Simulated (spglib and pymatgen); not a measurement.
Space group Cmce (No. 64); a = 15.6726 Å, b = 7.1363 Å, c = 7.1477 Å, α = β = γ = 90.00°

```tsv
atom	site	symmetry	x	y	z
Rb	8d	2..	0.3610	0.0000	0.0000
Cu	4a	2/m..	0.0000	0.0000	0.0000
Cl	8d	2..	0.1504	0.0000	0.0000
Cl	8f	m..	0.0000	0.2256	0.2249
```

Problem. How many optical modes are there at Γ, of which symmetry, and which show in IR and Raman spectra?

Solution. Point group mmm, 14 atoms in the primitive cell, 42 modes. Γ = 4Ag + 5B1g + 5B2g + 4B3g + 4Au + 8B1u + 8B2u + 4B3u. Acoustic: B1u + B2u + B3u. IR active: 7B1u + 7B2u + 3B3u. Raman active: 4Ag + 5B1g + 5B2g + 4B3g. Silent: 4Au. (Labels as in phonopy's character tables, standard setting.)

Problem. Which tensor components does the point group allow?

Solution. 
- Point group = mmm
- Centre of inversion = yes
- Chiral (Sohncke) group = no
- Spontaneous polarisation = forbidden
- Dielectric tensor = 3 independent; non-zero ε11, ε22, ε33
- Piezoelectric tensor = all zero
- Elastic tensor = 9 independent; non-zero C11, C12, C13, C22, C23, C33, C44, C55, C66

(Cartesian frame: a along x, b in the xy plane; Voigt indices.)

Coordinates from mp-23508 of the Materials Project (computed, not measured). Worked out with spglib and pymatgen to 0.01 Å.
